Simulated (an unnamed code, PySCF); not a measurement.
Process, species as SMILES: F[Si](F)(F)Cl + 4 [H][H] (H2) → Cl (HCl) + 3 F (HF) + [SiH4] (SiH4)
Geometries: B3LYP-D3(BJ)/def2-TZVP minima from the unnamed code. Frequencies are from the unnamed code or PySCF.
Geometry of the first species:
```
Si
F 1 1.5719
F 1 1.5719 2 108.49
F 1 1.5719 2 108.49 3 117.68
Cl 1 2.0098 2 110.43 3 -121.16
```
Charge 0, spin multiplicity 1.

Wanted: energy of full hydrogenation (0 K, with B3LYP-D3(BJ) harmonic zero-point energies), in eV. Cores are frozen in the correlated levels unless marked. Spin-orbit coupling is left out. Non-relativistic. CBS(X,Y): correlation extrapolated as X^-3; Hartree-Fock from the larger set.

CCSD(T)/CBS(cc-pV(T+d)Z,cc-pV(Q+d)Z) (unnamed code) gives 5.16 eV.

Another calculation gave 4.88 eV. Which level was it?
A) B97M-V/def2-TZVPD (unnamed code)
B) SVWN5/def2-TZVPD (unnamed code)
C) B2PLYP/def2-TZVPD (unnamed code)
D) B3LYP/def2-TZVPD (unnamed code)

D, B3LYP/def2-TZVPD (unnamed code). The others give 5.07 (B2PLYP), 5.19 (B97M-V), 4.76 (SVWN5) eV.
